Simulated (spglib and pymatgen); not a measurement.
**Tm(CoGe)$_{2}$: a form to analyse**

An unreduced description of a crystal follows.

```yaml
crystal:
  lattice:
    - [1.94751, -1.94751, 4.99312]
    - [1.94751, 1.94751, -4.99312]
    - [-1.94751, 5.84253, -4.99312]
  atoms:
    - { symbol: Co, position: [0.50874, 0.25128, 0.36452] }
    - { symbol: Co, position: [0.50874, 0.75128, 0.86452] }
    - { symbol: Ge, position: [0.25512, 0.62809, 0.48771] }
    - { symbol: Ge, position: [0.76236, 0.37447, 0.74133] }
    - { symbol: Tm, position: [0.50874, 0.00128, 0.11452] }
```

**Question.** Find the space group, the conventional cell and the occupied Wyckoff positions.

**Answer.** Tetragonal, point group 4/mmm, Pearson symbol tI10; the primitive cell holds 5 atoms. Sites, in one of the equivalent choices of origin:

Space group I4/mmm (No. 139); a = 3.895 Å, b = 3.895 Å, c = 9.986 Å, α = 90.00°, β = 90.00°, γ = 90.00°

| atom | site | symmetry | x | y | z |
|---|---|---|---|---|---|
| Tm | 2a | 4/mmm | 0.0000 | 0.0000 | 0.0000 |
| Co | 4d | -4m2 | 0.0000 | 0.5000 | 0.2500 |
| Ge | 4e | 4mm | 0.0000 | 0.0000 | 0.3732 |

Structure: Materials Project mp-5983, relaxed with DFT. (spglib and pymatgen; tolerance 0.01 Å.)
